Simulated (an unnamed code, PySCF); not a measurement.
Process, species as SMILES: F[Si](F)(F)Cl [chloro(trifluoro)silane] + 4 [H][H] (H2) → Cl (HCl) + 3 F (HF) + [SiH4] (SiH4)
Each molecule is optimised on its own at B3LYP-D3(BJ)/def2-TZVP (unnamed code). Frequencies are from the unnamed code or PySCF.

Wanted: energy of full hydrogenation (enthalpy at 298 K, with B3LYP-D3(BJ) rigid-rotor harmonic-oscillator terms), in kJ/mol. Correlated levels leave the core frozen unless marked. Spin-orbit coupling is left out. Non-relativistic. CBS(X,Y): correlation extrapolated as X^-3; Hartree-Fock from the larger set.

```tsv
level	program	energy of full hydrogenation (kJ/mol)
B97M-V/def2-TZVPD	unnamed code	495.0
B3LYP-D4/def2-TZVPD	unnamed code + dftd4	477.0
PBE0-D3(BJ)/def2-TZVP	unnamed code + dftd3	472.2
PBE0-D4/def2-TZVPD	unnamed code + dftd4	452.7
```

Task: What does CCSD(T)/CBS(cc-pV(T+d)Z,cc-pV(Q+d)Z) (unnamed code) give?

Result: 491.7 kJ/mol, so PBE0-D4/def2-TZVPD differs from it by -39.0 kJ/mol.
